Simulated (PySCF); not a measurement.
C₂H₅BF₂O. Atoms are numbered in the order given.

```xyz
11

C     -0.0776     2.5989     0.0000
O      0.4166     1.2873     0.0000
C     -0.6003     0.3232     0.0000
B     -0.0129    -1.1297     0.0000
F     -0.8390    -2.1667     0.0000
F      1.2797    -1.3816     0.0000
H      0.7832     3.2825     0.0000
H     -0.6976     2.8067     0.8968
H     -0.6976     2.8067    -0.8968
H     -1.2777     0.4281     0.8809
H     -1.2777     0.4281    -0.8809
```

The structure is a stationary point at r2SCAN-D4/def2-SVP. One conformer was computed; it need not be the lowest.

All values below come from PBE/def2-TZVP (PySCF).

Symmetry labels are those of the subgroup Cs that the program uses (full group Cs).

Computed valence orbital energies around the gap with their symmetry:
```tsv
orbital	symmetry	energy (eV)
HOMO−7	A"	-11.45
HOMO−6	A'	-10.72
HOMO−5	A"	-10.40
HOMO−4	A'	-9.81
HOMO−3	A"	-9.78
HOMO−2	A'	-8.62
HOMO−1	A'	-7.72
HOMO	A"	-6.20
LUMO	A"	-0.81
LUMO+1	A'	-0.07
LUMO+2	A'	0.79
LUMO+3	A'	1.16
```
